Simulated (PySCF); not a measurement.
Computed with PBE0-D3(BJ)/def2-TZVP // PBE0-D3(BJ)/def2-SVP (PySCF). All species are isolated molecules in the gas phase. One relaxed conformer stands for a flexible species; it need not be the lowest. Delta-SCF ions had no search for a lower state. 

Reference species (SMILES): `[Br][Ge]([Br])([Br])[Br]` (neutral, multiplicity 1).

| Item | Value |
|---|---|
| vertical ionisation energy (Delta-SCF) | 10.56 eV |
| S1 oscillator strength | 0.000 |
| HOMO | -8.80 eV |
| LUMO | -2.90 eV |

Changed species: `[Br][Ge]([Br])([O]C)[Br]` (C–O–Ge–Br torsion 60°) (1 of 4 Br replaced by OCH3; the reference has 0 of 4 Br replaced by OCH3).

Problem. What does the change do to the vertical ionisation energy (Delta-SCF), S1 oscillator strength, HOMO and LUMO?

Solution. the vertical ionisation energy (Delta-SCF) falls by 0.19 eV, to 10.37 eV; the S1 oscillator strength stays essentially unchanged; the HOMO rises by 0.17 eV, to -8.63 eV; the LUMO rises by 0.64 eV, to -2.26 eV.
